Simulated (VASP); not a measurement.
# CaGaSnH: molecular dynamics, part 2 of 3

Aim: follow CaGaSnH in time and read averages from the run. The start is a cell from a database of measured crystal structures.

VASP 6.6.1; PBEsol; plane waves and PAW (Sn, Ga, Ca_pv, H).

So far. Step 2 (Relax the host): An edge changed by 4 % against the database cell. Step 3 (Relax the host again, on a new basis): The start already met the threshold, so nothing moved.

### Step 4. Molecular dynamics

System of this step: CaGaSnH. The cell holds 96 atoms: 24 Sn, 24 Ga, 24 Ca and 24 H. Cell: a = 12.889 Å, b = 12.889 Å, c = 13.044 Å, α = 70.3°, β = 70.3°, γ = 71.5°. It derives from CaGaSnH.

Few k-points, a looser threshold and, at fixed cell, a modest cutoff make many steps affordable, at some cost in the accuracy of forces and more in that of pressure. The electronic smearing is set to the highest ionic temperature of the stage, and to no less than 300 K.

Contents of INCAR:

```
SYSTEM = CaGaSnH
PREC = Normal
ENCUT = 220
EDIFF = 1E-04
NELM = 120
ISMEAR = -1
SIGMA = 0.1034
LREAL = Auto
ALGO = VeryFast
GGA = PS
NBANDS = 259
LWAVE = .FALSE.
LCHARG = .FALSE.
IBRION = 0
NSW = 250
POTIM = 0.5
TEBEG = 1200
TEEND = 1200
ISYM = 0
ISIF = 2
NELMIN = 4
MAXMIX = 40
NBLOCK = 1
RANDOM_SEED = 358007 0 0
NWRITE = 1
MDALGO = 4
NHC_NCHAINS = 3
NHC_PERIOD = 40
```

Contents of POSCAR:

```
CaGaSnH
1.0
   -4.3481168226      7.5311592540      9.5136860642
    8.6962336450      0.0000000000      9.5136860642
    6.5221752336     11.2967388810      0.0000000000
Sn Ga Ca H
24 24 24 24
Direct
    0.0264523827      0.1931190494      0.0934761893
    0.5264523827      0.1931190494      0.0934761893
    0.0264523827      0.6931190494      0.0934761893
    0.0264523827      0.1931190494      0.4268095226
    0.2764523827      0.4431190494      0.2601428560
    0.5264523827      0.6931190494      0.0934761893
    0.5264523827      0.1931190494      0.4268095226
    0.7764523827      0.4431190494      0.2601428560
    0.0264523827      0.6931190494      0.4268095226
    0.2764523827      0.9431190494      0.2601428560
    0.0264523827      0.1931190494      0.7601428560
    0.2764523827      0.4431190494      0.5934761893
    0.5264523827      0.6931190494      0.4268095226
    0.7764523827      0.9431190494      0.2601428560
    0.5264523827      0.1931190494      0.7601428560
    0.7764523827      0.4431190494      0.5934761893
    0.0264523827      0.6931190494      0.7601428560
    0.2764523827      0.9431190494      0.5934761893
    0.2764523827      0.4431190494      0.9268095226
    0.5264523827      0.6931190494      0.7601428560
    0.7764523827      0.9431190494      0.5934761893
    0.7764523827      0.4431190494      0.9268095226
    0.2764523827      0.9431190494      0.9268095226
    0.7764523827      0.9431190494      0.9268095226
    0.1532113773      0.1532113773      0.8978590818
    0.6532113773      0.1532113773      0.8978590818
    0.1532113773      0.6532113773      0.8978590818
    0.1532113773      0.1532113773      0.2311924151
    0.4032113773      0.4032113773      0.0645257485
    0.6532113773      0.6532113773      0.8978590818
[... 60 atom lines left out ...]
    0.4950074633      0.4950074633      0.6699950245
    0.7450074633      0.7450074633      0.5033283578
    0.9950074633      0.9950074633      0.3366616911
    0.9950074633      0.4950074633      0.6699950245
    0.4950074633      0.9950074633      0.6699950245
    0.9950074633      0.9950074633      0.6699950245
```

Contents of KPOINTS:

```
Automatic mesh
0
Gamma
1 1 1
0 0 0
```

Potentials, in the order of the species: Sn, Ga, Ca_pv and H (PBE family, release 64).

Launch:

```bash
$ export OMP_NUM_THREADS=5
$ mpirun -np 1 vasp_gam
```

The log of the run:

```text
[banner, memory and clock lines left out]
running    1 mpi-ranks, on    1 nodes
 distrk:  each k-point on    1 cores,    1 groups
 distr:  one band on    1 cores,    1 groups
 Offloading initialized ...    1 GPUs detected
 POSCAR found type information on POSCAR SnGaCaH
 POSCAR found :  4 types and      96 ions
 [... a notice as in an earlier step ...]

 LDA part: xc-table for (Slater+PW92), standard interpolation
 POSCAR, INCAR and KPOINTS ok, starting setup
 FFT: planning ... GRIDC
 FFT: planning ... GRID_SOFT
 FFT: planning ... GRID
 WAVECAR not read
 prediction of wavefunctions initialized - no I/O
 entering main loop
       N       E                     dE             d eps       ncg     rms          rms(c)
RMM:   1    -0.169166748806E+04   -0.16917E+04   -0.12663E+05   259   0.119E+03
RMM:   2     0.620143980485E+02    0.17537E+04   -0.23130E+04   259   0.232E+02
RMM:   3    -0.110252235594E+03   -0.17227E+03   -0.59334E+03   259   0.158E+02
RMM:   4    -0.166478826741E+03   -0.56227E+02   -0.11587E+04   259   0.199E+02
RMM:   5    -0.329344526121E+03   -0.16287E+03   -0.42258E+03   259   0.114E+02
RMM:   6    -0.499522958069E+03   -0.17018E+03   -0.44015E+03   259   0.115E+02
RMM:   7    -0.670432486940E+03   -0.17091E+03   -0.57184E+03   259   0.113E+02
RMM:   8    -0.734704998576E+03   -0.64273E+02   -0.86479E+03   259   0.146E+02
RMM:   9    -0.342051549387E+03    0.39265E+03   -0.28126E+03   766   0.121E+02
RMM:  10    -0.347738325570E+03   -0.56868E+01   -0.13292E+02   801   0.155E+01
RMM:  11    -0.351168963812E+03   -0.34306E+01   -0.30930E+01   838   0.508E+00
RMM:  12    -0.351976669810E+03   -0.80771E+00   -0.66886E+00   834   0.191E+00    0.239E+01
RMM:  13    -0.347376363640E+03    0.46003E+01   -0.69888E+00   699   0.292E+00    0.139E+01
RMM:  14    -0.345906054612E+03    0.14703E+01   -0.10782E+01   697   0.398E+00    0.199E+00
RMM:  15    -0.345878040634E+03    0.28014E-01   -0.16791E+00   650   0.226E+00    0.938E-01
RMM:  16    -0.345912441259E+03   -0.34401E-01   -0.56894E-01   743   0.113E+00    0.334E-01
RMM:  17    -0.345943601447E+03   -0.31160E-01   -0.29611E-01   797   0.411E-01    0.319E-01
RMM:  18    -0.345960202268E+03   -0.16601E-01   -0.15658E-01   769   0.179E-01    0.259E-01
RMM:  19    -0.345969805098E+03   -0.96028E-02   -0.92691E-02   713   0.146E-01    0.995E-02
RMM:  20    -0.345975737018E+03   -0.59319E-02   -0.60653E-02   667   0.103E-01    0.382E-02
RMM:  21    -0.345980077007E+03   -0.43400E-02   -0.41075E-02   614   0.609E-02    0.255E-02
RMM:  22    -0.345982971932E+03   -0.28949E-02   -0.27416E-02   398   0.418E-02    0.265E-02
RMM:  23    -0.345984881088E+03   -0.19092E-02   -0.18423E-02   436   0.406E-02    0.246E-02
RMM:  24    -0.345986229532E+03   -0.13484E-02   -0.12962E-02   415   0.362E-02    0.290E-02
RMM:  25    -0.345987193849E+03   -0.96432E-03   -0.92327E-03   422   0.351E-02    0.361E-02
RMM:  26    -0.345988014134E+03   -0.82029E-03   -0.69790E-03   479   0.340E-02    0.589E-02
RMM:  27    -0.345988449581E+03   -0.43545E-03   -0.48664E-03   409   0.294E-02    0.564E-02
RMM:  28    -0.345988891142E+03   -0.44156E-03   -0.36265E-03   408   0.246E-02    0.685E-02
RMM:  29    -0.345989094073E+03   -0.20293E-03   -0.26117E-03   396   0.241E-02    0.657E-02
RMM:  30    -0.345989101203E+03   -0.71304E-05   -0.19804E-03   498   0.263E-02    0.462E-02
RMM:  31    -0.345989123596E+03   -0.22393E-04   -0.14498E-03   547   0.216E-02    0.255E-02
RMM:  32    -0.345989230579E+03   -0.10698E-03   -0.98111E-04   362   0.146E-02    0.297E-02
RMM:  33    -0.345989288359E+03   -0.57780E-04   -0.75822E-04   304   0.153E-02
      1 T=  1200. E= -.33125607E+03 F= -.34598929E+03 E0= -.34585557E+03  EK= 0.14733E+02 SP= -.17E-04 SK= 0.16E-04
 bond charge predicted
       N       E                     dE             d eps       ncg     rms          rms(c)
RMM:   1    -0.345897667492E+03    0.91563E-01   -0.53521E+00   569   0.450E+00    0.589E-01
RMM:   2    -0.345966631441E+03   -0.68964E-01   -0.63101E-01   821   0.158E+00    0.565E-01
RMM:   3    -0.345957148539E+03    0.94829E-02   -0.52585E-02   724   0.394E-01    0.368E-01
RMM:   4    -0.345955367747E+03    0.17808E-02   -0.85117E-02   673   0.340E-01    0.214E-01
RMM:   5    -0.345954641290E+03    0.72646E-03   -0.24732E-02   654   0.283E-01    0.179E-01
RMM:   6    -0.345967459087E+03   -0.12818E-01   -0.46684E-02   616   0.232E-01    0.442E-01
RMM:   7    -0.345958513954E+03    0.89451E-02   -0.62518E-03   668   0.147E-01    0.282E-01
RMM:   8    -0.345953303970E+03    0.52100E-02   -0.15794E-02   613   0.161E-01    0.797E-02
RMM:   9    -0.345953520738E+03   -0.21677E-03   -0.74242E-03   714   0.943E-02    0.270E-02
RMM:  10    -0.345953740347E+03   -0.21961E-03   -0.19499E-03   683   0.467E-02    0.426E-02
RMM:  11    -0.345953709655E+03    0.30693E-04   -0.45424E-04   392   0.284E-02
      2 T=  1197. E= -.33125664E+03 F= -.34595371E+03 E0= -.34581918E+03  EK= 0.14697E+02 SP= -.15E-03 SK= 0.15E-03
[... from here on, the cycles between the ionic steps are left out ...]
      5 T=  1160. E= -.33125465E+03 F= -.34550013E+03 E0= -.34536636E+03  EK= 0.14246E+02 SP= -.22E-02 SK= 0.13E-02
      9 T=  1073. E= -.33124912E+03 F= -.34441648E+03 E0= -.34427491E+03  EK= 0.13179E+02 SP= -.17E-01 SK= 0.56E-02
     13 T=  1001. E= -.33124585E+03 F= -.34349350E+03 E0= -.34334207E+03  EK= 0.12297E+02 SP= -.66E-01 SK= 0.17E-01
     17 T=   963. E= -.33124097E+03 F= -.34295717E+03 E0= -.34280232E+03  EK= 0.11841E+02 SP= -.17E+00 SK= 0.42E-01
[...]
WARNING in EDDRMM: call to ZHEGV failed, returncode =   6  3    164
     21 T=   939. E= -.33123538E+03 F= -.34253276E+03 E0= -.34237007E+03  EK= 0.11546E+02 SP= -.33E+00 SK= 0.83E-01
     25 T=   924. E= -.33122823E+03 F= -.34216912E+03 E0= -.34200082E+03  EK= 0.11367E+02 SP= -.57E+00 SK= 0.14E+00
     29 T=   924. E= -.33122132E+03 F= -.34193603E+03 E0= -.34176402E+03  EK= 0.11376E+02 SP= -.89E+00 SK= 0.22E+00
     33 T=   933. E= -.33121547E+03 F= -.34175909E+03 E0= -.34158620E+03  EK= 0.11498E+02 SP= -.13E+01 SK= 0.32E+00
     37 T=   937. E= -.33121261E+03 F= -.34146502E+03 E0= -.34129037E+03  EK= 0.11548E+02 SP= -.17E+01 SK= 0.42E+00
     41 T=   927. E= -.33121032E+03 F= -.34097711E+03 E0= -.34080957E+03  EK= 0.11425E+02 SP= -.22E+01 SK= 0.52E+00
     45 T=   918. E= -.33121227E+03 F= -.34051498E+03 E0= -.34034606E+03  EK= 0.11319E+02 SP= -.26E+01 SK= 0.62E+00
     49 T=   942. E= -.33121629E+03 F= -.34047670E+03 E0= -.34030764E+03  EK= 0.11613E+02 SP= -.30E+01 SK= 0.69E+00
[...]
WARNING in EDDRMM: call to ZHEGV failed, returncode =   6  3    122
[...]
101 T=   755. E= -.33121359E+03 F= -.33456038E+03 E0= -.33434976E+03  EK= 0.93154E+01 SP= -.78E+01 SK= 0.19E+01
    105 T=   775. E= -.33121412E+03 F= -.33445564E+03 E0= -.33423183E+03  EK= 0.95590E+01 SP= -.83E+01 SK= 0.20E+01
[...]
WARNING in EDDRMM: call to ZHEGV failed, returncode =   6  3    129
WARNING in EDDRMM: call to ZHEGV failed, returncode =   6  3    154
    109 T=   774. E= -.33121520E+03 F= -.33408963E+03 E0= -.33384784E+03  EK= 0.95470E+01 SP= -.88E+01 SK= 0.21E+01
[...]
WARNING in EDDRMM: call to ZHEGV failed, returncode =   6  3    189
[...]
WARNING in EDDRMM: call to ZHEGV failed, returncode =   6  3    163
    113 T=   753. E= -.33121403E+03 F= -.33348263E+03 E0= -.33322546E+03  EK= 0.92935E+01 SP= -.93E+01 SK= 0.23E+01
    117 T=   762. E= -.33121068E+03 F= -.33323096E+03 E0= -.33296451E+03  EK= 0.93994E+01 SP= -.98E+01 SK= 0.24E+01
[...]
WARNING in EDDRMM: call to ZHEGV failed, returncode =   6  3    184
[...]
WARNING in EDDRMM: call to ZHEGV failed, returncode =   6  3    189
    121 T=   824. E= -.33120716E+03 F= -.33362351E+03 E0= -.33335802E+03  EK= 0.10172E+02 SP= -.10E+02 SK= 0.25E+01
[...]
WARNING in EDDRMM: call to ZHEGV failed, returncode =   6  3    147
    125 T=   898. E= -.33120751E+03 F= -.33412147E+03 E0= -.33385484E+03  EK= 0.11077E+02 SP= -.11E+02 SK= 0.26E+01
    129 T=   948. E= -.33120424E+03 F= -.33431054E+03 E0= -.33405119E+03  EK= 0.11693E+02 SP= -.11E+02 SK= 0.26E+01
    133 T=   979. E= -.33120154E+03 F= -.33426206E+03 E0= -.33401206E+03  EK= 0.12072E+02 SP= -.12E+02 SK= 0.27E+01
    137 T=  1008. E= -.33120108E+03 F= -.33420244E+03 E0= -.33395982E+03  EK= 0.12434E+02 SP= -.12E+02 SK= 0.27E+01
[...]
WARNING in EDDRMM: call to ZHEGV failed, returncode =   8  4    178
    141 T=  1039. E= -.33119467E+03 F= -.33415013E+03 E0= -.33392225E+03  EK= 0.12806E+02 SP= -.13E+02 SK= 0.27E+01
    145 T=  1048. E= -.33120574E+03 F= -.33386698E+03 E0= -.33362632E+03  EK= 0.12925E+02 SP= -.13E+02 SK= 0.26E+01
[...]
WARNING in EDDRMM: call to ZHEGV failed, returncode =   8  4    193
    149 T=  1043. E= -.33120228E+03 F= -.33339751E+03 E0= -.33316486E+03  EK= 0.12860E+02 SP= -.13E+02 SK= 0.26E+01
    153 T=  1067. E= -.33120599E+03 F= -.33329714E+03 E0= -.33306686E+03  EK= 0.13153E+02 SP= -.14E+02 SK= 0.26E+01
[...]
WARNING in EDDRMM: call to ZHEGV failed, returncode =   6  3    146
[...]
WARNING in EDDRMM: call to ZHEGV failed, returncode =   6  3    136
    157 T=  1084. E= -.33120736E+03 F= -.33311151E+03 E0= -.33288230E+03  EK= 0.13364E+02 SP= -.14E+02 SK= 0.26E+01
[...]
WARNING in EDDRMM: call to ZHEGV failed, returncode =   6  3    128
    161 T=  1089. E= -.33120420E+03 F= -.33277931E+03 E0= -.33255145E+03  EK= 0.13427E+02 SP= -.14E+02 SK= 0.25E+01
[...]
WARNING in EDDRMM: call to ZHEGV failed, returncode =   6  3    122
    165 T=  1129. E= -.33120311E+03 F= -.33287141E+03 E0= -.33264956E+03  EK= 0.13910E+02 SP= -.15E+02 SK= 0.25E+01
    169 T=  1179. E= -.33120648E+03 F= -.33310082E+03 E0= -.33287782E+03  EK= 0.14528E+02 SP= -.15E+02 SK= 0.24E+01
    173 T=  1213. E= -.33120805E+03 F= -.33313457E+03 E0= -.33291095E+03  EK= 0.14943E+02 SP= -.15E+02 SK= 0.24E+01
[...]
WARNING in EDDRMM: call to ZHEGV failed, returncode =   6  3    191
    177 T=  1241. E= -.33120964E+03 F= -.33310852E+03 E0= -.33288328E+03  EK= 0.15279E+02 SP= -.16E+02 SK= 0.23E+01
    181 T=  1271. E= -.33120718E+03 F= -.33313911E+03 E0= -.33291727E+03  EK= 0.15652E+02 SP= -.16E+02 SK= 0.22E+01
[...]
WARNING in EDDRMM: call to ZHEGV failed, returncode =   6  3    158
[...]
WARNING in EDDRMM: call to ZHEGV failed, returncode =   6  3    117
    185 T=  1302. E= -.33121815E+03 F= -.33321314E+03 E0= -.33297431E+03  EK= 0.16029E+02 SP= -.16E+02 SK= 0.21E+01
    189 T=  1324. E= -.33122373E+03 F= -.33320163E+03 E0= -.33295641E+03  EK= 0.16293E+02 SP= -.16E+02 SK= 0.20E+01
    193 T=  1326. E= -.33122917E+03 F= -.33298657E+03 E0= -.33274135E+03  EK= 0.16315E+02 SP= -.16E+02 SK= 0.19E+01
[...]
WARNING in EDDRMM: call to ZHEGV failed, returncode =   6  3    120
    197 T=  1312. E= -.33123197E+03 F= -.33261089E+03 E0= -.33237079E+03  EK= 0.16139E+02 SP= -.17E+02 SK= 0.18E+01
[...]
WARNING in EDDRMM: call to ZHEGV failed, returncode =   8  4    126
    201 T=  1299. E= -.33123787E+03 F= -.33227820E+03 E0= -.33203805E+03  EK= 0.15969E+02 SP= -.17E+02 SK= 0.18E+01
[...]
WARNING in EDDRMM: call to ZHEGV failed, returncode =   6  3    148
    205 T=  1293. E= -.33123906E+03 F= -.33206102E+03 E0= -.33182880E+03  EK= 0.15890E+02 SP= -.17E+02 SK= 0.17E+01
    209 T=  1288. E= -.33123886E+03 F= -.33189056E+03 E0= -.33166725E+03  EK= 0.15835E+02 SP= -.17E+02 SK= 0.16E+01
    213 T=  1270. E= -.33123754E+03 F= -.33156785E+03 E0= -.33135192E+03  EK= 0.15605E+02 SP= -.17E+02 SK= 0.16E+01
[...]
WARNING in EDDRMM: call to ZHEGV failed, returncode =   6  3    110
    217 T=  1219. E= -.33125124E+03 F= -.33088142E+03 E0= -.33064079E+03  EK= 0.14977E+02 SP= -.17E+02 SK= 0.15E+01
[...]
WARNING in EDDRMM: call to ZHEGV failed, returncode =   8  4    108
    221 T=  1147. E= -.33124703E+03 F= -.32993394E+03 E0= -.32969143E+03  EK= 0.14100E+02 SP= -.17E+02 SK= 0.15E+01
    225 T=  1098. E= -.33124429E+03 F= -.32924545E+03 E0= -.32899771E+03  EK= 0.13488E+02 SP= -.17E+02 SK= 0.14E+01
    229 T=  1090. E= -.33124354E+03 F= -.32906011E+03 E0= -.32880273E+03  EK= 0.13399E+02 SP= -.17E+02 SK= 0.14E+01
[...]
WARNING in EDDRMM: call to ZHEGV failed, returncode =   6  3    167
    233 T=  1107. E= -.33124243E+03 F= -.32915278E+03 E0= -.32888651E+03  EK= 0.13615E+02 SP= -.17E+02 SK= 0.13E+01
[...]
WARNING in EDDRMM: call to ZHEGV failed, returncode =   6  3    141
    237 T=  1130. E= -.33123353E+03 F= -.32927942E+03 E0= -.32901580E+03  EK= 0.13898E+02 SP= -.17E+02 SK= 0.13E+01
    241 T=  1150. E= -.33123346E+03 F= -.32935603E+03 E0= -.32908470E+03  EK= 0.14142E+02 SP= -.17E+02 SK= 0.12E+01
[...]
WARNING in EDDRMM: call to ZHEGV failed, returncode =   6  3    172
    245 T=  1166. E= -.33123170E+03 F= -.32936722E+03 E0= -.32909373E+03  EK= 0.14338E+02 SP= -.17E+02 SK= 0.12E+01
    249 T=  1179. E= -.33122867E+03 F= -.32933678E+03 E0= -.32906545E+03  EK= 0.14504E+02 SP= -.18E+02 SK= 0.12E+01
 bond charge predicted
 prediction of wavefunctions
       N       E                     dE             d eps       ncg     rms          rms(c)
RMM:   1    -0.329314113539E+03    0.22582E-01   -0.35042E-02   677   0.405E-01    0.111E-01
RMM:   2    -0.329313922918E+03    0.19062E-03   -0.12442E-02   709   0.223E-01    0.375E-02
RMM:   3    -0.329314559077E+03   -0.63616E-03   -0.73686E-03   661   0.767E-02    0.224E-02
RMM:   4    -0.329314825973E+03   -0.26690E-03   -0.32310E-03   585   0.440E-02    0.151E-02
RMM:   5    -0.329315020124E+03   -0.19415E-03   -0.22740E-03   436   0.276E-02    0.968E-03
RMM:   6    -0.329315183091E+03   -0.16297E-03   -0.18118E-03   452   0.264E-02    0.575E-03
RMM:   7    -0.329315321133E+03   -0.13804E-03   -0.15004E-03   446   0.272E-02    0.343E-03
RMM:   8    -0.329315445309E+03   -0.12418E-03   -0.13095E-03   391   0.214E-02    0.287E-03
RMM:   9    -0.329315556905E+03   -0.11160E-03   -0.11961E-03   404   0.242E-02    0.228E-03
RMM:  10    -0.329315663410E+03   -0.10650E-03   -0.11718E-03   375   0.256E-02    0.208E-03
RMM:  11    -0.329315759349E+03   -0.95940E-04   -0.11324E-03   373   0.263E-02    0.241E-03
RMM:  12    -0.329315844307E+03   -0.84958E-04   -0.10656E-03   374   0.279E-02    0.344E-03
RMM:  13    -0.329315923347E+03   -0.79040E-04   -0.95674E-04   374   0.279E-02
    250 T=  1182. E= -.33122692E+03 F= -.32931592E+03 E0= -.32904688E+03  EK= 0.14535E+02 SP= -.18E+02 SK= 0.11E+01
 bond charge predicted
 prediction of wavefunctions
 wavefunctions rotated
```

Run time: 83 min. Hardware: 1 × NVIDIA H100 80GB HBM3, 81559 MiB with 1 MPI rank of AMD EPYC 7R13 (Zen 3), card shared with another run, shared host; peak memory 1.7 GiB.

[end of part 2 of 3]

[Lines on the potential files, build, host, timing and source positions are cut from VASP's logs without a mark.]

[Logs are printed without paths, hosts, clocks, repeated set-up lines and the standing remarks that a program may print on its own settings, such as how far it seeks lower states.]

[Hosts, paths, dates, database ids (printed as entryN), source tags and the programs' standing remarks are cut or masked in the printed files.]

[Runs that stopped without an error message from VASP are left out.]
